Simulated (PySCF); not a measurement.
Gas-phase reaction: 2 ZrOCl2 = ZrCl4 + ZrO2

Energies from PySCF, thermal terms from the rigid-rotor harmonic-oscillator model, ideal gas at 1 bar. S°(298 K) at PBE0/def2-TZVP differs from the NASA 1993 table for ZrO2 (-6 J/mol/K); whether the harmonic model or the table's entry is off was not settled. † marks an energy on the PBE0/def2-TZVP geometry and frequencies. MP2 and CCSD(T) freeze the core. All species are closed-shell singlets. Zr: scalar-relativistic def2 core potential, no spin-orbit coupling. ZrOCl2: computed as isolated molecules; such fragments, hydroxides, amides, oligomers or adducts are transient or little studied in the gas. MP2 isn't extrapolated to the basis-set limit; its ΔH°(298 K) is 90.4 kJ in def2-SVP and 91.2 kJ in def2-TZVPP. CCSD(T) isn't extrapolated to the basis-set limit; its ΔH°(298 K) is 83.1 kJ in def2-SVP and 90.8 kJ in def2-TZVPP. The harmonic model lacks anharmonicity and excited electronic states, which grow with temperature; levels with a mode under 35 cm⁻¹ are left out. Soft modes under 120 cm⁻¹ make the harmonic entropy rough for ZrOCl2, ZrCl4. Warning, large T1 diagnostic: ZrO2 (CCSD(T)/def2-TZVPP†).

ΔH° and ΔS° at 298 K: BLYP/def2-TZVP† 63 kJ, -45 J/K; CCSD(T)/def2-TZVPP† 91 kJ, -45 J/K; HF/def2-TZVP† 132 kJ, -45 J/K; M06-2X/def2-TZVP† 84 kJ, -45 J/K; MP2/def2-TZVPP† 91 kJ, -45 J/K.

Q: With the heat capacities included, give log10 K (1 bar) at 600, 1200, 1600, 1800, 2000 K from BLYP/def2-TZVP†, CCSD(T)/def2-TZVPP†, HF/def2-TZVP†, M06-2X/def2-TZVP†, MP2/def2-TZVPP†.

A: 
```json
[
 {"T (K)": "600", "BLYP/def2-TZVP†": "-7.8", "CCSD(T)/def2-TZVPP†": "-10.3", "HF/def2-TZVP†": "-13.9", "M06-2X/def2-TZVP†": "-9.7", "MP2/def2-TZVPP†": "-10.3"},
 {"T (K)": "1200", "BLYP/def2-TZVP†": "-5.1", "CCSD(T)/def2-TZVPP†": "-6.3", "HF/def2-TZVP†": "-8.1", "M06-2X/def2-TZVP†": "-6.0", "MP2/def2-TZVPP†": "-6.3"},
 {"T (K)": "1600", "BLYP/def2-TZVP†": "-4.4", "CCSD(T)/def2-TZVPP†": "-5.3", "HF/def2-TZVP†": "-6.7", "M06-2X/def2-TZVP†": "-5.1", "MP2/def2-TZVPP†": "-5.3"},
 {"T (K)": "1800", "BLYP/def2-TZVP†": "-4.2", "CCSD(T)/def2-TZVPP†": "-5.0", "HF/def2-TZVP†": "-6.2", "M06-2X/def2-TZVP†": "-4.8", "MP2/def2-TZVPP†": "-5.0"},
 {"T (K)": "2000", "BLYP/def2-TZVP†": "-4.0", "CCSD(T)/def2-TZVPP†": "-4.7", "HF/def2-TZVP†": "-5.8", "M06-2X/def2-TZVP†": "-4.6", "MP2/def2-TZVPP†": "-4.8"}
]
```
